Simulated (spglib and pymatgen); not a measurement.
```
CELL_PARAMETERS angstrom
      9.35712     0.00000     0.00000
      0.00000     5.18190     0.00000
      0.00000     0.00000     6.95176
ATOMIC_POSITIONS crystal
  Ba 0.69185 0.25000 0.32417
  Ba 0.30815 0.75000 0.67583
  Ba 0.80815 0.75000 0.82417
  Ba 0.19185 0.25000 0.17583
  B  0.57866 0.25000 0.82449
  B  0.42134 0.75000 0.17551
  B  0.92134 0.75000 0.32449
  B  0.07866 0.25000 0.67551
  O  0.80369 0.75000 0.43687
  O  0.19631 0.25000 0.56313
  O  0.69631 0.25000 0.93687
  O  0.30369 0.75000 0.06313
  F  0.93688 0.25000 0.58938
  F  0.06312 0.75000 0.41062
  F  0.56312 0.75000 0.08938
  F  0.43688 0.25000 0.91062
  F  0.42850 0.52646 0.31518
  F  0.57150 0.47354 0.68482
  F  0.07150 0.47354 0.81518
  F  0.92850 0.52646 0.18482
  F  0.92850 0.97354 0.18482
  F  0.07150 0.02646 0.81518
  F  0.57150 0.02646 0.68482
  F  0.42850 0.97354 0.31518
```

Problem. Write the same structure as an XYZ file.

Solution. 
```xyz
24
Lattice="9.3571 0.0000 0.0000 0.0000 5.1819 0.0000 0.0000 0.0000 6.9518" Properties=species:S:1:pos:R:3 pbc="T T T"
Ba     6.4737     1.2955     2.2536
Ba     2.8834     3.8864     4.6982
Ba     7.5620     3.8864     5.7294
Ba     1.7952     1.2955     1.2223
B      5.4146     1.2955     5.7317
B      3.9425     3.8864     1.2201
B      8.6211     3.8864     2.2558
B      0.7360     1.2955     4.6960
O      7.5202     3.8864     3.0370
O      1.8369     1.2955     3.9147
O      6.5155     1.2955     6.5129
O      2.8417     3.8864     0.4389
F      8.7665     1.2955     4.0972
F      0.5906     3.8864     2.8545
F      5.2692     3.8864     0.6213
F      4.0879     1.2955     6.3304
F      4.0095     2.7281     2.1911
F      5.3476     2.4538     4.7607
F      0.6690     2.4538     5.6669
F      8.6881     2.7281     1.2848
F      8.6881     5.0448     1.2848
F      0.6690     0.1371     5.6669
F      5.3476     0.1371     4.7607
F      4.0095     5.0448     2.1911
```

The structure is the DFT-relaxed one (GGA, GGA+U or r2SCAN) of Materials Project entry mp-13680. By spglib and pymatgen, symprec 0.01 Å.
